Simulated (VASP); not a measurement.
# A VASP study of Ba2NiTeO6 (PBEsol + U): structure first, properties next, part 5 of 5

Aim: relax Ba2NiTeO6, then compute properties on the relaxed cell. The start is a cell from a database of measured crystal structures.

VASP 6.6.1; PBEsol, DFT+U (Ni d 4 eV), spin-polarised from an antiferromagnetic start; plane waves and PAW (Ba_sv, Ni, Te, O).

Still holding for the runs below: The magnetic state follows from one typed start and may not be the lowest.

So far, gap on the k-mesh (eV): step 2 (full relaxation (PBEsol + U)) 2.58; step 3 (single point with fields (PBEsol + U)) 2.58. The relaxed cell has a = 5.789, c = 28.511 Å (conventional setting).

## 4. Bands along the symmetry lines (PBEsol + U) (continued)

Both spin channels agree. Electronic bands along the path, in eV, zero at the valence-band top; v1 is the highest filled band, c1 the lowest empty one:

| point | v4 | v3 | v2 | v1 | c1 | c2 | c3 | c4 |
| --- | --- | --- | --- | --- | --- | --- | --- | --- |
| Γ | -0.24 | -0.06 | -0.05 | -0.05 | 2.62 | 3.36 | 3.36 | 3.70 |
| 0.45 of the way | -0.22 | -0.21 | -0.13 | -0.03 | 2.73 | 3.37 | 3.56 | 4.03 |
| L | -0.22 | -0.17 | -0.09 | -0.02 | 2.61 | 3.38 | 3.95 | 4.57 |
| 0.55 of the way | -0.20 | -0.19 | -0.16 | -0.13 | 2.62 | 3.32 | 4.00 | 4.69 |
| B1 | -0.25 | -0.20 | -0.15 | -0.12 | 2.62 | 3.30 | 4.04 | 4.73 |
| jump to B | -0.25 | -0.20 | -0.15 | -0.12 | 2.62 | 3.30 | 4.04 | 4.73 |
| 0.55 of the way | -0.22 | -0.13 | -0.12 | -0.06 | 2.75 | 3.36 | 3.81 | 3.97 |
| Z | -0.19 | -0.18 | -0.01 | -0.01 | 2.95 | 3.37 | 3.37 | 3.60 |
| 0.55 of the way | -0.22 | -0.09 | -0.03 | -0.03 | 2.76 | 3.37 | 3.37 | 3.66 |
| Γ | -0.24 | -0.06 | -0.05 | -0.05 | 2.62 | 3.36 | 3.36 | 3.70 |
| 0.55 of the way | -0.22 | -0.19 | -0.16 | -0.10 | 2.68 | 3.35 | 3.80 | 4.30 |
| X | -0.25 | -0.20 | -0.15 | -0.13 | 2.62 | 3.30 | 4.04 | 4.74 |
| jump to Q | -0.25 | -0.20 | -0.15 | -0.13 | 2.62 | 3.30 | 4.04 | 4.74 |
| 0.55 of the way | -0.25 | -0.17 | -0.12 | -0.06 | 2.60 | 3.34 | 4.01 | 4.63 |
| F | -0.26 | -0.13 | -0.10 | -0.01 | 2.58 | 3.37 | 3.98 | 4.56 |
| 0.55 of the way | -0.26 | -0.13 | -0.10 | -0.01 | 2.58 | 3.37 | 3.98 | 4.56 |
| P1 | -0.25 | -0.14 | -0.10 | 0.00 | 2.59 | 3.38 | 3.97 | 4.55 |
| 0.45 of the way | -0.20 | -0.18 | -0.12 | -0.01 | 2.73 | 3.37 | 3.81 | 4.00 |
| Z | -0.19 | -0.18 | -0.01 | -0.01 | 2.95 | 3.37 | 3.37 | 3.60 |
| jump to L | -0.22 | -0.17 | -0.09 | -0.02 | 2.61 | 3.38 | 3.95 | 4.57 |
| 0.55 of the way | -0.23 | -0.15 | -0.10 | -0.01 | 2.60 | 3.38 | 3.96 | 4.57 |
| P | -0.25 | -0.14 | -0.10 | 0.00 | 2.59 | 3.38 | 3.97 | 4.55 |

Of the projections kept (Ba, Ni, Te, O), the largest for each band there; the rest of the weight can lie on other orbitals:

| point | v4 | v3 | v2 | v1 | c1 | c2 | c3 | c4 |
| --- | --- | --- | --- | --- | --- | --- | --- | --- |
| Γ | O 0.96 | O 1.00 | O 0.73 | O 0.73 | O 0.52 | Ni 0.82 | Ni 0.82 | O 0.61 |
| L | O 0.94 | O 0.69 | O 0.70 | O 0.74 | Ni 0.70 | Ni 0.82 | O 0.62 | O 0.50 |
| B1 | O 0.63 | O 0.73 | O 0.76 | O 0.72 | Ni 0.70 | Ni 0.84 | O 0.62 | O 0.51 |
| B | O 0.64 | O 0.73 | O 0.76 | O 0.72 | Ni 0.70 | Ni 0.84 | O 0.62 | O 0.51 |
| Z | O 0.92 | O 1.00 | O 0.76 | O 0.76 | O 0.55 | Ni 0.82 | Ni 0.82 | O 0.63 |
| Γ | O 0.96 | O 1.00 | O 0.73 | O 0.73 | O 0.52 | Ni 0.82 | Ni 0.82 | O 0.61 |

The path finds the gap of the mesh within 0.02 eV, so the mesh comes close to both band edges.

## 5. Density of states (PBEsol + U)

Here the states are counted by energy and projected on the atoms. The mesh is finer than in the run before.

File INCAR:

```
SYSTEM = Ba2NiTeO6
PREC = Accurate
ENCUT = 520
EDIFF = 1E-06
NELM = 100
ISMEAR = -5
SIGMA = 0.05
LREAL = .FALSE.
ALGO = Normal
GGA = PS
NBANDS = 126
ISPIN = 2
MAGMOM = 0.001 -0.001 -0.007 0.007 1.674 -1.674 0 0 0.049 0.049 0.049 -0.049 -0.049 -0.049 -0.021 -0.021 -0.021 0.021 0.021 0.021
LDAU = .TRUE.
LDAUTYPE = 2
LDAUL = -1 2 -1 -1
LDAUU = 0 4 0 0
LDAUJ = 0 0 0 0
LDAUPRINT = 1
LASPH = .TRUE.
LMAXMIX = 4
LORBIT = 11
LWAVE = .FALSE.
LCHARG = .FALSE.
KPAR = 8
NEDOS = 2001
```

File POSCAR:

```
Ba2NiTeO6
1.0
   -2.8944305728      5.0133008111      0.0000000000
    2.8944305728      5.0133008111      0.0000000000
   -2.8944305728     -1.6711002703     -9.5038169931
Ba Ni Te O
4 2 2 12
Direct
    0.2848420372      0.4303159256      0.1454738884
    0.7151579628      0.5696840744      0.8545261116
    0.1256105459      0.7487789083      0.6231683624
    0.8743894541      0.2512210917      0.3768316376
    0.4067849640      0.1864300719      0.7796451079
    0.5932150360      0.8135699281      0.2203548921
    0.5000000000      0.0000000000      0.5000000000
    0.0000000000      0.0000000000      0.0000000000
    0.1514503307      0.2365863411      0.6246230129
    0.6119633282      0.2365863411      0.6246230129
    0.6119633282      0.7760733436      0.6246230129
    0.8485496693      0.7634136589      0.3753769871
    0.3880366718      0.2239266564      0.3753769871
    0.3880366718      0.7634136589      0.3753769871
    0.2751979525      0.9218708170      0.1189395865
    0.8029312305      0.9218708170      0.1189395865
    0.8029312305      0.3941375390      0.1189395865
    0.7248020475      0.0781291830      0.8810604135
    0.1970687695      0.6058624610      0.8810604135
    0.1970687695      0.0781291830      0.8810604135
```

File KPOINTS:

```
Automatic mesh
0
Gamma
8 8 8
0 0 0
```

Potentials, in the order of the species: Ba_sv, Ni, Te and O (PBE family, release 64).

Command:

```bash
> mpirun -np 8 vasp_std
```

Output:

```text
[... set-up lines as in an earlier step ...]
 entering main loop
       N       E                     dE             d eps       ncg     rms          rms(c)
DAV:   1     0.135844722203E+04    0.13584E+04   -0.61854E+04 32760   0.115E+03
DAV:   2     0.301088663329E+02   -0.13283E+04   -0.11890E+04 35640   0.317E+02
DAV:   3    -0.134275719864E+03   -0.16438E+03   -0.15551E+03 37520   0.120E+02
DAV:   4    -0.142730116814E+03   -0.84544E+01   -0.83022E+01 41872   0.257E+01
DAV:   5    -0.143003678482E+03   -0.27356E+00   -0.27276E+00 48432   0.471E+00    0.678E+01
DAV:   6    -0.136915175018E+03    0.60885E+01   -0.11542E+02 47828   0.729E+01    0.691E+01
DAV:   7    -0.123528032998E+03    0.13387E+02   -0.52072E+01 44030   0.935E+01    0.151E+01
DAV:   8    -0.125727516528E+03   -0.21995E+01   -0.87920E+00 46680   0.130E+01    0.866E+00
DAV:   9    -0.125608411771E+03    0.11910E+00   -0.96106E-01 45596   0.132E+01    0.509E+00
DAV:  10    -0.125702599729E+03   -0.94188E-01   -0.40992E-01 49176   0.680E+00    0.377E+00
DAV:  11    -0.125709754735E+03   -0.71550E-02   -0.25323E-01 44464   0.403E+00    0.121E+00
DAV:  12    -0.125716514966E+03   -0.67602E-02   -0.15801E-02 47520   0.987E-01    0.333E-01
DAV:  13    -0.125717651282E+03   -0.11363E-02   -0.41298E-03 44734   0.470E-01    0.204E-01
DAV:  14    -0.125718090748E+03   -0.43947E-03   -0.83862E-04 47208   0.184E-01    0.129E-01
DAV:  15    -0.125718202900E+03   -0.11215E-03   -0.27649E-04 43368   0.156E-01    0.513E-02
DAV:  16    -0.125718215987E+03   -0.13087E-04   -0.61191E-05 46232   0.577E-02    0.264E-02
DAV:  17    -0.125718219528E+03   -0.35413E-05   -0.14073E-05 45040   0.213E-02    0.111E-02
DAV:  18    -0.125718220751E+03   -0.12230E-05   -0.23235E-06 33464   0.174E-02    0.509E-03
DAV:  19    -0.125718220994E+03   -0.24320E-06   -0.16545E-06 24880   0.625E-03
   1 F= -.12571822E+03 E0= -.12571822E+03  d E =0.000000E+00  mag=    -0.0000
```

Run time: 10 min. Hardware: 8 MPI ranks of AMD EPYC 9R45, shared host; peak memory 22 GiB; 82 min of CPU time.

From OUTCAR (step 5):

```text
   k-points           NKPTS =     65   k-points in BZ     NKDIM =     65   number of bands    NBANDS=    126

   NELECT =     144.0000    total number of electrons

atom =   5  type =  2  l = 2

 onsite density matrix

spin component  1

  0.9891 -0.0000  0.0000 -0.0189  0.0000
 -0.0000  1.0064 -0.0000 -0.0000 -0.0189
  0.0000 -0.0000  0.9755  0.0000  0.0000
 -0.0189 -0.0000  0.0000  1.0064 -0.0000
  0.0000 -0.0189  0.0000 -0.0000  0.9891

spin component  2

  0.7108 -0.0000  0.0000  0.3699  0.0000
 -0.0000  0.4540 -0.0000 -0.0000  0.3699
  0.0000 -0.0000  0.9711  0.0000  0.0000
  0.3699 -0.0000  0.0000  0.4540 -0.0000
  0.0000  0.3699  0.0000 -0.0000  0.7108

 occupancies and eigenvectors

  o =  0.1909  v =  0.0000  0.0000  0.0000  0.0000  0.0000  0.0000 -0.8148 -0.0000  0.0000  0.5797      0.0000  0.0000  0.0000  0.0000  0.0000  0.0000  0.0000  0.0000  0.0000  0.0000
  o =  0.1909  v =  0.0000  0.0000  0.0000  0.0000  0.0000  0.5797  0.0000 -0.0000 -0.8148 -0.0000      0.0000  0.0000  0.0000  0.0000  0.0000  0.0000  0.0000  0.0000  0.0000  0.0000
  o =  0.9711  v =  0.0000  0.0000  0.0000  0.0000  0.0000  0.0000  0.0000 -1.0000  0.0000  0.0000      0.0000  0.0000  0.0000  0.0000  0.0000  0.0000  0.0000  0.0000  0.0000  0.0000
  o =  0.9739  v =  0.0000  0.0000  0.0000  0.0000  0.0000 -0.8148  0.0000 -0.0000 -0.5797 -0.0000      0.0000  0.0000  0.0000  0.0000  0.0000  0.0000  0.0000  0.0000  0.0000  0.0000
  o =  0.9739  v =  0.0000  0.0000  0.0000  0.0000  0.0000  0.0000 -0.5797 -0.0000  0.0000 -0.8148      0.0000  0.0000  0.0000  0.0000  0.0000  0.0000  0.0000  0.0000  0.0000  0.0000
  o =  0.9755  v =  0.0000  0.0000 -1.0000 -0.0000  0.0000  0.0000  0.0000  0.0000  0.0000  0.0000      0.0000  0.0000  0.0000  0.0000  0.0000  0.0000  0.0000  0.0000  0.0000  0.0000
  o =  0.9770  v = -0.8415 -0.0000  0.0000 -0.5403  0.0000  0.0000  0.0000  0.0000  0.0000  0.0000      0.0000  0.0000  0.0000  0.0000  0.0000  0.0000  0.0000  0.0000  0.0000  0.0000
  o =  0.9770  v =  0.0000 -0.5403 -0.0000 -0.0000 -0.8415  0.0000  0.0000  0.0000  0.0000  0.0000      0.0000  0.0000  0.0000  0.0000  0.0000  0.0000  0.0000  0.0000  0.0000  0.0000
  o =  1.0185  v =  0.0000 -0.8415  0.0000  0.0000  0.5403  0.0000  0.0000  0.0000  0.0000  0.0000      0.0000  0.0000  0.0000  0.0000  0.0000  0.0000  0.0000  0.0000  0.0000  0.0000
  o =  1.0185  v =  0.5403 -0.0000  0.0000 -0.8415  0.0000  0.0000  0.0000  0.0000  0.0000  0.0000      0.0000  0.0000  0.0000  0.0000  0.0000  0.0000  0.0000  0.0000  0.0000  0.0000

atom =   6  type =  2  l = 2

 onsite density matrix

spin component  1

  0.7108 -0.0000  0.0000  0.3699  0.0000
 -0.0000  0.4540 -0.0000 -0.0000  0.3699
  0.0000 -0.0000  0.9711 -0.0000  0.0000
  0.3699 -0.0000 -0.0000  0.4540 -0.0000
  0.0000  0.3699  0.0000 -0.0000  0.7108

spin component  2

 occupancies and eigenvectors

  o =  0.1909  v =  0.0000  0.8148  0.0000 -0.0001 -0.5797  0.0000  0.0000  0.0000  0.0000  0.0000      0.0000  0.0000  0.0000  0.0000  0.0000  0.0000  0.0000  0.0000  0.0000  0.0000
  o =  0.1909  v = -0.5797  0.0001  0.0000  0.8148 -0.0000  0.0000  0.0000  0.0000  0.0000  0.0000      0.0000  0.0000  0.0000  0.0000  0.0000  0.0000  0.0000  0.0000  0.0000  0.0000
  o =  0.9711  v = -0.0000 -0.0000  1.0000 -0.0000 -0.0000  0.0000  0.0000  0.0000  0.0000  0.0000      0.0000  0.0000  0.0000  0.0000  0.0000  0.0000  0.0000  0.0000  0.0000  0.0000
  o =  0.9739  v =  0.8148 -0.0000 -0.0000  0.5797 -0.0000  0.0000  0.0000  0.0000  0.0000  0.0000      0.0000  0.0000  0.0000  0.0000  0.0000  0.0000  0.0000  0.0000  0.0000  0.0000
  o =  0.9739  v =  0.0000  0.5797  0.0000  0.0000  0.8148  0.0000  0.0000  0.0000  0.0000  0.0000      0.0000  0.0000  0.0000  0.0000  0.0000  0.0000  0.0000  0.0000  0.0000  0.0000
  o =  0.9755  v =  0.0000  0.0000  0.0000  0.0000  0.0000  0.0000  0.0000 -1.0000 -0.0000  0.0000      0.0000  0.0000  0.0000  0.0000  0.0000  0.0000  0.0000  0.0000  0.0000  0.0000
  o =  0.9770  v =  0.0000  0.0000  0.0000  0.0000  0.0000 -0.8415 -0.0000  0.0000 -0.5403  0.0000      0.0000  0.0000  0.0000  0.0000  0.0000  0.0000  0.0000  0.0000  0.0000  0.0000
  o =  0.9770  v =  0.0000  0.0000  0.0000  0.0000  0.0000  0.0000 -0.5403 -0.0000 -0.0000 -0.8415      0.0000  0.0000  0.0000  0.0000  0.0000  0.0000  0.0000  0.0000  0.0000  0.0000
  o =  1.0185  v =  0.0000  0.0000  0.0000  0.0000  0.0000  0.0000 -0.8415  0.0000  0.0000  0.5403      0.0000  0.0000  0.0000  0.0000  0.0000  0.0000  0.0000  0.0000  0.0000  0.0000
  o =  1.0185  v =  0.0000  0.0000  0.0000  0.0000  0.0000  0.5403 -0.0000  0.0000 -0.8415  0.0000      0.0000  0.0000  0.0000  0.0000  0.0000  0.0000  0.0000  0.0000  0.0000  0.0000

 E-fermi :   3.6809

 k-point     2 :       0.1250    0.0000    0.0000
  band No.  band energies     occupation
    ...
     68       3.4306      1.00000
     69       3.4482      1.00000
     70       3.5077      1.00000
     71       3.5697      1.00000
     72       3.6421      1.00000
     73       6.3922      0.00000
     74       7.0418      0.00000
     75       7.0449      0.00000
     76       7.5025      0.00000
     77       9.0505      0.00000
    ...

 k-point     3 :       0.2500    0.0000    0.0000
  band No.  band energies     occupation
    ...
     68       3.3061      1.00000
     69       3.4556      1.00000
     70       3.4699      1.00000
     71       3.5537      1.00000
     72       3.6434      1.00000
     73       6.3937      0.00000
     74       7.0520      0.00000
     75       7.2962      0.00000
     76       7.7653      0.00000
     77       9.3586      0.00000
    ...

  Total       -0.0141956     -0.0141956      0.1074517     -0.0000000     -0.0000000      0.0000000
  in kB       -0.0824614     -0.0824614      0.6241789     -0.0000000     -0.0000000      0.0000000
  external PRESSURE =       0.1530854 kB  Pullay stress =       0.0000000 kB

 POSITION                                       TOTAL-FORCE (eV/Angst)
 -----------------------------------------------------------------------------------
     -0.00000      3.34220     -1.38256        -0.000000     -0.000000      0.004847
     -2.89443      5.01330     -8.12126         0.000000      0.000000     -0.004847
     -0.00000      3.34220     -5.92248         0.000000     -0.000000      0.008106
     -2.89443      5.01330     -3.58134         0.000000      0.000000     -0.008106
     -2.89443      1.67110     -7.40960         0.000000     -0.000000      0.003387
      0.00000      6.68440     -2.09421         0.000000      0.000000     -0.003387
     -2.89443      1.67110     -4.75191         0.000000     -0.000000      0.000000
      0.00000      0.00000      0.00000         0.000000     -0.000000      0.000000
     -1.56151      0.90154     -5.93630        -0.005646      0.003260      0.002762
     -2.89443      3.21023     -5.93630         0.000000     -0.006520      0.002762
     -1.33292      5.91484     -5.93630         0.005646      0.003260      0.002762
     -1.33292      7.45396     -3.56751         0.005646     -0.003260     -0.002762
     -1.56151      2.44066     -3.56751        -0.005646     -0.003260     -0.002762
      0.00000      5.14527     -3.56751        -0.000000      0.006520     -0.002762
      1.52749      5.80251     -1.13038        -0.007315      0.004223      0.004508
     -0.00000      8.44819     -1.13038         0.000000     -0.008446      0.004508
     -1.52749      5.80251     -1.13038         0.007315      0.004223      0.004508
     -4.42192      2.55300     -8.37344         0.007315     -0.004223     -0.004508
     -1.36694      2.55300     -8.37344        -0.007315     -0.004223     -0.004508
     -2.89443     -0.09269     -8.37344         0.000000      0.008446     -0.004508
 -----------------------------------------------------------------------------------
    total drift:                                0.000000      0.000000     -0.000000

  FREE ENERGIE OF THE ION-ELECTRON SYSTEM (eV)
  ---------------------------------------------------
  free  energy   TOTEN  =      -125.7182209943 eV

  energy  without entropy=     -125.7182209943  energy(sigma->0) =     -125.71822099

[... 10 parts as in an earlier step ...]

[... 7 further parts left out ...]
```

This step gave:

* irreducible k-points: 65
* Fermi energy: 3.681 eV
* pressure: 0.01531 GPa
* valence top at k: 0, 0.375, 0.25
* gap on the k-mesh: 2.582 eV

The density of states has structure finer than the step of the table below, so its rows give means over 1 eV, whole bins alone (the curve runs from -12.0 to 5.42 eV). Peaks (eV: height): total -10.3: 51.7, -10.1: 42.3, -5.7: 41.3, -0.1: 41.5; O p -5.7: 15.6, -0.9: 18.1, -0.6: 10.9, -0.1: 24.4; Ni d -5.7: 8.16, -3.5: 10.4, -0.1: 7.90, 3.3: 13.2; Ba d -2.9: 0.355, -1.4: 0.434, -0.2: 0.397, 4.0: 0.561; Te p -6.0: 3.07, -5.7: 5.95, -5.4: 2.15, -5.0: 3.66.

States under -12.0 eV and over 5.4 eV are left out; both spin channels agree and are summed. Density of states against energy, zero at the valence-band top; means over each step; 7 of 10 lines; values in states/eV/cell:

| energy (eV) | total | O p | Ni d | Ba d | Te p | Ba p | Te s |
| --- | --- | --- | --- | --- | --- | --- | --- |
| -11 | 3.56 | 0.112 | 0.00932 | 0.00129 | 0.00665 | 2.82 | 0.0879 |
| -10 | 20.6 | 0.342 | 0.0245 | 0.00539 | 0.0280 | 17.7 | 0.191 |
| -9 | 3.83 | 0.632 | 0.0825 | 0.00501 | 0.00129 | 0.509 | 1.11 |
| -8 | 0.0927 | 0.0132 | 3.9e-4 | 1.4e-4 | 7.6e-6 | 0.0166 | 0.0271 |
| -7 | 0 | 0 | 0 | 0 | 0 | 0 | 0 |
| -6 | 6.37 | 2.42 | 1.08 | 0.0304 | 0.942 | 0.0769 | 0.00865 |
| -5 | 5.99 | 2.31 | 0.556 | 0.0571 | 1.00 | 0.164 | 0.00132 |
| -4 | 8.19 | 2.46 | 3.16 | 0.0613 | 0.225 | 0.119 | 0.0145 |
| -3 | 13.8 | 5.10 | 4.25 | 0.165 | 0.0935 | 0.300 | 0.0183 |
| -2 | 17.5 | 9.05 | 2.55 | 0.292 | 0.0881 | 0.308 | 0.0236 |
| -1 | 22.0 | 12.5 | 2.92 | 0.311 | 0.0528 | 0.336 | 0.0134 |
| 0 | 10.4 | 6.28 | 1.69 | 0.0970 | 0.0280 | 0.0596 | 0.00731 |
| 1 | 0 | 0 | 0 | 0 | 0 | 0 | 0 |
| 2 | 0 | 0 | 0 | 0 | 0 | 0 | 0 |
| 3 | 4.16 | 0.681 | 2.57 | 0.0358 | 0.0446 | 0.00646 | 0.235 |
| 4 | 3.13 | 1.27 | 0.345 | 0.117 | 0.0140 | 0.0177 | 0.593 |

The gap on this mesh is 2.58 eV. In the top eV of the valence band the largest shares in the PAW spheres are O p 59 % and Ni d 15 %. The rest lies in smaller channels or between the spheres.

## 6. What came out

| Property | Result |
| --- | --- |
| relaxed volume | 13.79 Å³/atom |
| relaxed conventional cell a, b, c | 5.789, 5.789, 28.511 Å; angles 90.0, 90.0, 120.0° |
| space group after relaxing, within 0.02 Å | R-3m (No. 166) |
| moment of the cell (8×8×8 mesh) | 0 μB |
| largest site moment (8×8×8 mesh) | 1.67 μB on Ni5 |
| band gap | 2.58 eV, indirect (least direct gap of that run 2.59 eV) |
| gap among the points of the DOS mesh alone, an upper bound | 2.58 eV |

**Reading.** With PBEsol + U, Ba2NiTeO6 relaxes to 13.79 Å³/atom in space group R-3m, has an indirect gap of 2.58 eV and keeps moments of up to 1.67 μB (8×8×8 mesh). Against the listed cell the volume lies -0.6 % (a -0.1 %, c -0.3 %). Bands along the symmetry lines (PBEsol + U): The path shows a nearly direct (within 0.01 eV) gap of 2.58 eV (valence top between P1 and Z, conduction bottom at F). Spin-orbit coupling is left out, and with elements this heavy it would split and shift bands near the edges, and it can change the kind of a small gap. Only the typed magnetic starts were tried, so the magnetic ground state may differ and with it the other results. No search among competing phases was made, and a listed structure need not be the one stable at ambient conditions. All values are for a static lattice at zero temperature.

[Lines on the potential files, build, host, timing and source positions are cut from VASP's logs without a mark.]

[Logs are printed without paths, hosts, clocks, repeated set-up lines and the standing remarks that a program may print on its own settings, such as how far it seeks lower states.]

[Hosts, paths, dates, database ids (printed as entryN), source tags and the programs' standing remarks are cut or masked in the printed files.]

[A measured line is paired with the nearest computed mode of its activity, which favours agreement.]

[In band tables of VASP the shares of atoms and orbitals are scaled to a sum of 1 inside the atoms' spheres.]
